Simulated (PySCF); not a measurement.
Computed shifts of a molecule C2H3ClO2Si, PBE/pcSseg-1 (PySCF), GIAO, gas phase, atoms alike by connectivity averaged where their shifts nearly agree, in ppm (number of nuclei): ²⁹Si: -0.4 (1). ¹³C: 140.3 (2). ¹H: 7.03 (2), 6.39 (1). References: ³⁵Cl against HCl (σ = 936.5 ppm); ²⁹Si against TMS (σ = 335.4 ppm); ¹⁷O against H2O (σ = 334.3 ppm); ¹³C against TMS (σ = 182.0 ppm); ¹H against TMS (σ = 31.49 ppm), references at their B3LYP-D3(BJ)/def2-TZVP geometries, non-relativistic (without spin–orbit terms, shifts of atoms bonded to Cl or Br come out too high). Geometry optimised at B3LYP-D3(BJ)/def2-SVP. The values are those of a single conformer.

### Question
Identify the compound among the candidates.
(A) C#C[Si](O)(O)Cl
(B) O[Si@]1(Cl)C=CO1
(C) O=C1C[Si@@H](Cl)O1
(D) Cl[SiH]1OC=CO1

### Answer
D, Cl[SiH]1OC=CO1
